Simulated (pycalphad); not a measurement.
Computed with pycalphad from the COST 507 light-alloy database (1999), at 1 atm. The data set is of 1999 and partly superseded. Diffusion is slow at the low end, where real alloys seldom reach equilibrium.

Zn-1.6Al (at.%): equilibrium cooling sequence

| T (°C) | phases above | phases below |
|---|---|---|
| 413.7 | LIQUID | HCP_ZN + LIQUID |
| 400.2 | HCP_ZN + LIQUID | HCP_ZN |
| 277.2 | HCP_ZN | FCC_A1 + HCP_ZN |

Changes were sought between steps of 20 K, so a narrower field can be missed.

FCC_A1 is fcc; HCP_ZN is hcp (Zn).
